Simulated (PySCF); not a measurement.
Gas-phase reaction: 3 AlH(CH3)2 → 3 AlH3 + C6H6 + 3 H2

Computed with PySCF and rigid-rotor harmonic-oscillator thermochemistry at 1 bar. † marks an energy on the PBE0/def2-TZVP geometry and frequencies; other levels use their own. 6-31G* has spherical d functions here. All species are closed-shell singlets. B3LYP is the form with VWN-RPA correlation. AlH(CH3)2, AlH3: computed as isolated molecules; such fragments, hydroxides, amides, oligomers or adducts are transient or little studied in the gas.

B3LYP/def2-TZVP† gives ΔH°(298 K) = 426 kJ.

Task: What do HF/6-31G*, ωB97X-V/def2-TZVP†, PBE/def2-TZVP† give?

Result: HF/6-31G*: 406 kJ; ωB97X-V/def2-TZVP†: 477 kJ; PBE/def2-TZVP†: 461 kJ. For scale, ΔH°(298 K) is 426 kJ at this level, 475 kJ at ωB97M-V/def2-TZVP†, and runs from 388 to 537 kJ over the 17 levels computed.
